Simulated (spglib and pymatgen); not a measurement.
## Nd$_{3}$BeCrS$_{7}$: a form to analyse

Nd$_{3}$BeCrS$_{7}$: hexagonal, a = 9.8672 Å, b = 9.8672 Å, c = 6.0990 Å, α = 90.00°, β = 90.00°, γ = 120.00°.

Q: Compute d for (021) and (1 -1 2) and their interplanar angle.

A: d(021) = 3.499 Å, d(1 -1 2) = 2.872 Å, angle between normals 66.3°; both lie in the zone [5 1 -2].

Q: Compute d for (2 3 -2) and (-1 -1 3) and their interplanar angle.

A: d(2 3 -2) = 1.649 Å, d(-1 -1 3) = 1.880 Å, angle between normals 144.9°; both lie in the zone [7 -4 1].

Q: Compute d for (2 3 -1) and (1 -2 1) and their interplanar angle.

A: d(2 3 -1) = 1.866 Å, d(1 -2 1) = 3.836 Å, angle between normals 129.3°; both lie in the zone [1 -3 -7].

The structure is the DFT-relaxed one (GGA, GGA+U or r2SCAN) of Materials Project entry mp-1190700. Analysis: spglib and pymatgen, 0.01 Å.
